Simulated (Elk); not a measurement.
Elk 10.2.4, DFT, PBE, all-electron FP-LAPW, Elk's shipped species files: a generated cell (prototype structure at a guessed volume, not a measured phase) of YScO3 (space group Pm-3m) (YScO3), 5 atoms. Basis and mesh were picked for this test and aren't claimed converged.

```json
{
  "cell": "3.87, 3.87, 3.87 Å; 90, 90, 90°",
  "task": "ground state",
  "xctype": "20",
  "swidth": "0.001 Hartree",
  "k mesh (ngridk)": "6×6×6",
  "maxscl": "100",
  "rgkmax": "7 (default)",
  "empty states an atom (nempty)": "4 (default)",
  "epspot (Hartree)": "1e-06 (default)",
  "epsengy (Hartree)": "0.0001 (default)",
  "k-points after symmetry": "20",
  "largest_matrix_size": "406",
  "valence_states": "40"
}
```

Settings of this run: mixtype = 0, beta0 = 0.1, tefvit = false; 4 threads, 1 BLAS thread.

| loop | total energy (Hartree) | RMS change in potential |
|---|---|---|
| 1 | -4384.22039740 | - |
| 2 | -4383.66961471 | 1.356752106 |
| 3 | -4383.20966248 | 1.249777942 |
| 4 | -4382.78725920 | 1.146617937 |
| 5 | -4382.37410725 | 1.047022765 |
| 6 | -4381.96046213 | 0.9519114149 |
| 7 | -4381.54686194 | 0.8622845129 |
| 8 | -4381.13831611 | 0.7788482386 |
| 9 | -4380.74085318 | 0.7019492887 |
| 10 | -4380.35977358 | 0.6316277836 |
| 11 | -4379.99897554 | 0.5677007196 |
| 12 | -4379.66088654 | 0.5098405903 |
| 13 | -4379.34666496 | 0.4576378052 |
| 14 | -4379.05649569 | 0.4106456996 |
| … | … | … |
| 51 | -4376.26765467 | 0.7763584782E-02 |
| 52 | -4376.26144988 | 0.6982218343E-02 |
| 53 | -4376.25586094 | 0.6279703448E-02 |
| 54 | -4376.25082645 | 0.5648050246E-02 |
| 55 | -4376.24629175 | 0.5080084073E-02 |
| 56 | -4376.24220713 | 0.4569366413E-02 |
| 57 | -4376.23852843 | 0.4110109568E-02 |
| 58 | -4376.23521479 | 0.3697110100E-02 |
| … | … | … |
| 93 | -4376.20595051 | 0.9181329570E-04 |
| 94 | -4376.20587410 | 0.8262937585E-04 |
| 95 | -4376.20580534 | 0.7436573187E-04 |
| 96 | -4376.20574302 | 0.6692800925E-04 |
| 97 | -4376.20568722 | 0.6023346988E-04 |
| 98 | -4376.20563690 | 0.5421001746E-04 |
| 99 | -4376.20559122 | 0.4878916484E-04 |
| 100 | -4376.20555045 | - |

The run ended without self-consistency in 100 loops.

Which change of settings makes this cycle converge?

One answer among several that fit: mixtype = 1 (22 self-consistent loops), all else kept. The other changes of this size gave: beta0 = 0.3 (42). With more settings changed, the fewest of all runs of this system: mixtype = 3 (default), beta0 = not set, mixsdb = 5 (default), broydpm = [0.7, 0.15] (16). Counts are of single runs.
